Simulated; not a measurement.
Reaction (SMILES): C[Si](N)(N)N → [CH2][Si](N)(N)N + H atom (the C-H bond at the site shown breaks; other sites are not compared here)
Geometries: B3LYP-D3(BJ)/def2-TZVP minima from the program, one conformer each, not searched for the lowest. Frequencies are from the program.

Quantity: bond dissociation energy (enthalpy at 298 K, with B3LYP-D3(BJ) rigid-rotor harmonic-oscillator terms), in kcal/mol. Correlated levels leave the core frozen unless marked. Open shells are spin-unrestricted. No spin-orbit coupling. No relativistic terms. CBS marks a two-point X^-3 extrapolation of the correlation energy; Hartree-Fock from the larger set. [CCSD(T)-MP2]/basis is that difference in the basis named.

```csv
level,program,bond dissociation energy (kcal/mol)
HF/STO-3G,unnamed code,103.7
```

Q: Predict the RI-MP2/CBS(cc-pV(T+d)Z,cc-pV(Q+d)Z)+[CCSD(T)-MP2]/cc-pV(T+d)Z result.

A: 101.3 kcal/mol
